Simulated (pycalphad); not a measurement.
An equivalent pycalphad script:

```python
from pycalphad import Database, equilibrium, calculate, variables as v
import numpy as np
db = Database('COST507.tdb')
comps = ['ZR', 'SN', 'VA']
phases = ['BCC_A2', 'BCT_A5', 'HCP_A3', 'LIQUID', 'OMEGA', 'SN2ZR', 'SN3ZR5', 'SNZR4']
eq = equilibrium(db, comps, phases, {v.X('SN'): 0.0346, v.T: np.arange(2000, 499, -50), v.P: 101325, v.N: 1}, output=['HM', 'SM'])
```

Source of the numbers: pycalphad with the COST 507 light-alloy database (1999); pressure 1 atm. The data set is of 1999 and partly superseded. Phase fractions are per mole of atoms.

Results at three of the temperatures:

```
T = 1950.00 K, P = 101325 Pa, N = 1 mol of atoms
G = -149964 J/mol, H = 49752 J/mol, S = 102.42 J/(mol K)  (SER reference)
chemical potentials (J/mol): Zr -138524, Sn -469157
phase             fraction      x(Zr)      x(Sn)
BCC_A2              1.0000     0.9654     0.0346
```

```
T = 1350.00 K, P = 101325 Pa, N = 1 mol of atoms
G = -91799 J/mol, H = 31140 J/mol, S = 91.07 J/(mol K)  (SER reference)
chemical potentials (J/mol): Zr -82583, Sn -348953
phase             fraction      x(Zr)      x(Sn)
BCC_A2              1.0000     0.9654     0.0346
```

```
T = 850.00 K, P = 101325 Pa, N = 1 mol of atoms
G = -51592 J/mol, H = 7913 J/mol, S = 70.01 J/(mol K)  (SER reference)
chemical potentials (J/mol): Zr -42711, Sn -299389
phase             fraction      x(Zr)      x(Sn)
HCP_A3              0.8464     0.9954     0.0046
SNZR4               0.1536     0.8000     0.2000
```

Changes of the phase set, refined by bisection:

```tsv
T (K)	phases above	phases below
1272.5	bcc	bcc + SNZR4
1254.0	bcc + SNZR4	bcc + hcp
1191.7	bcc + hcp	hcp
1117.1	hcp	hcp + SNZR4
```

Database names, with the compositions (at.%) that they take in these runs: SNZR4: Zr 80 Sn 20. BCC_A2 is bcc; HCP_A3 is hcp.
